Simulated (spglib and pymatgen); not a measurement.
Space group C2/m (No. 12); a = 10.7350 Å, b = 3.4327 Å, c = 7.1412 Å, α = 90.00°, β = 109.29°, γ = 90.00°

```json
[
 {"atom": "Li", "site": "4i", "symmetry": "m", "x": "0.1702", "y": "0.0000", "z": "0.5671"},
 {"atom": "Mg", "site": "4i", "symmetry": "m", "x": "0.4882", "y": "0.0000", "z": "0.2638"},
 {"atom": "Mg", "site": "4i", "symmetry": "m", "x": "0.1691", "y": "0.0000", "z": "0.1024"}
]
```

**Question.** Which lines does a powder of this crystal give with neutron radiation (λ = 1.5401 Å)?

**Answer.** Simulated powder pattern, neutron, λ = 1.5401 Å (kinematic, ideal powder, no thermal factors, coherent scattering alone; the 30 strongest lines at most, above 1 %, up to 2θ = 90°):

```json
[
 {"2θ (°)": "13.12", "d (Å)": "6.740", "I/Imax (%)": "100", "hkl": "(001)"},
 {"2θ (°)": "17.49", "d (Å)": "5.066", "I/Imax (%)": "23", "hkl": "(200)"},
 {"2θ (°)": "25.21", "d (Å)": "3.529", "I/Imax (%)": "35", "hkl": "(201)"},
 {"2θ (°)": "26.42", "d (Å)": "3.370", "I/Imax (%)": "21", "hkl": "(002)"},
 {"2θ (°)": "27.40", "d (Å)": "3.251", "I/Imax (%)": "21", "hkl": "(110)"},
 {"2θ (°)": "29.17", "d (Å)": "3.058", "I/Imax (%)": "72", "hkl": "(-1 1 1)"},
 {"2θ (°)": "33.39", "d (Å)": "2.681", "I/Imax (%)": "36", "hkl": "(-4 0 1)"},
 {"2θ (°)": "36.26", "d (Å)": "2.475", "I/Imax (%)": "67", "hkl": "(-1 1 2)"},
 {"2θ (°)": "36.51", "d (Å)": "2.458", "I/Imax (%)": "19", "hkl": "(-3 1 1)"},
 {"2θ (°)": "36.53", "d (Å)": "2.457", "I/Imax (%)": "34", "hkl": "(202)"},
 {"2θ (°)": "36.63", "d (Å)": "2.451", "I/Imax (%)": "30", "hkl": "(-4 0 2)"},
 {"2θ (°)": "37.31", "d (Å)": "2.408", "I/Imax (%)": "66", "hkl": "(310)"},
 {"2θ (°)": "38.03", "d (Å)": "2.363", "I/Imax (%)": "31", "hkl": "(-2 0 3)"},
 {"2θ (°)": "42.70", "d (Å)": "2.115", "I/Imax (%)": "29", "hkl": "(311)"},
 {"2θ (°)": "51.80", "d (Å)": "1.763", "I/Imax (%)": "28", "hkl": "(113)"},
 {"2θ (°)": "53.31", "d (Å)": "1.716", "I/Imax (%)": "18", "hkl": "(020)"},
 {"2θ (°)": "56.79", "d (Å)": "1.619", "I/Imax (%)": "38", "hkl": "(-5 1 3)"},
 {"2θ (°)": "64.38", "d (Å)": "1.445", "I/Imax (%)": "24", "hkl": "(-4 2 1)"},
 {"2θ (°)": "64.90", "d (Å)": "1.435", "I/Imax (%)": "23", "hkl": "(114)"},
 {"2θ (°)": "65.02", "d (Å)": "1.433", "I/Imax (%)": "19", "hkl": "(-5 1 4)"},
 {"2θ (°)": "66.36", "d (Å)": "1.407", "I/Imax (%)": "25", "hkl": "(222)"},
 {"2θ (°)": "66.42", "d (Å)": "1.406", "I/Imax (%)": "23", "hkl": "(-4 2 2)"},
 {"2θ (°)": "66.96", "d (Å)": "1.396", "I/Imax (%)": "24", "hkl": "(512)"},
 {"2θ (°)": "67.08", "d (Å)": "1.394", "I/Imax (%)": "19", "hkl": "(-7 1 2)"},
 {"2θ (°)": "67.20", "d (Å)": "1.392", "I/Imax (%)": "27", "hkl": "(-7 1 1)"},
 {"2θ (°)": "67.35", "d (Å)": "1.389", "I/Imax (%)": "24", "hkl": "(-2 2 3)"},
 {"2θ (°)": "71.65", "d (Å)": "1.316", "I/Imax (%)": "27", "hkl": "(-3 1 5)"},
 {"2θ (°)": "76.98", "d (Å)": "1.237", "I/Imax (%)": "17", "hkl": "(-2 2 4)"},
 {"2θ (°)": "79.54", "d (Å)": "1.204", "I/Imax (%)": "18", "hkl": "(620)"},
 {"2θ (°)": "89.93", "d (Å)": "1.090", "I/Imax (%)": "18", "hkl": "(-1 3 2)"}
]
```

Structure: Materials Project mp-973455, relaxed with DFT. By spglib and pymatgen, symprec 0.01 Å.
